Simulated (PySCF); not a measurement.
C4H16Al2N2, singlet, at a GFN2-xTB geometry (such geometries of metal compounds can be far from the true shape). Base run: PBE/STO-3G (PySCF).

Geometry (Å):
```xyz
24

Al     1.2355     0.0249    -0.4433
Al    -1.2277    -0.1292     0.4469
N     -0.1112     1.4848    -0.0507
C     -1.2647     2.3043     0.3288
C      0.9095     2.4391    -0.4908
H     -1.0101     2.9905     1.1436
H     -1.6255     2.8936    -0.5211
H     -2.0892     1.6639     0.6707
H      0.5598     3.0229    -1.3490
H      1.1743     3.1318     0.3153
H      1.8219     1.9067    -0.7926
H      2.4161     0.1342     0.5699
H      1.4975    -0.0317    -1.9806
N      0.1113    -1.4865     0.0508
C      0.5811    -2.2213     1.2161
C     -0.2381    -2.3604    -1.0596
H     -0.1885    -2.9032     1.5946
H      1.4818    -2.8010     0.9853
H      0.8226    -1.4964     1.9995
H      0.6263    -2.9443    -1.3949
H     -1.0437    -3.0506    -0.7854
H     -0.5807    -1.7343    -1.8891
H     -1.4862    -0.1196     1.9857
H     -2.4063    -0.2657    -0.5654
```
All else is at PySCF's defaults.
Base energy -746.60985 Eh.

The base run was repeated with changes; each row names its change, and settings that it needs were set with it.

| change | ΔE vs base (µEh) | SCF cycles | outcome |
|---|---|---|---|
| base | 0.0 | 10 | converged |
| conv_tol = 1e-6 | 0.0 | 7 | converged |
| conv_tol_grad = 1e-7 | 0.0 | 12 | converged |
| DIIS = EDIIS | - | 50 | not converged |
| conv_tol = 1e-11 | 0.0 | 10 | converged |
| conv_tol = 1e-12 | 0.0 | 14 | converged |
| init_guess = mod_huckel | 0.0 | 14 | converged |
| level_shift = 0.1 (with mf.max_cycle = 100) | 0.0 | 10 | converged |
| level_shift = 1.0 (with mf.max_cycle = 100) | 0.0 | 25 | converged |
| solver = newton | 0.0 | - | converged |
| init_guess = huckel | 0.0 | 11 | converged |
| conv_tol_grad = 1e-3 | 0.0 | 10 | converged |
| diis_space = 12 | 0.0 | 10 | converged |
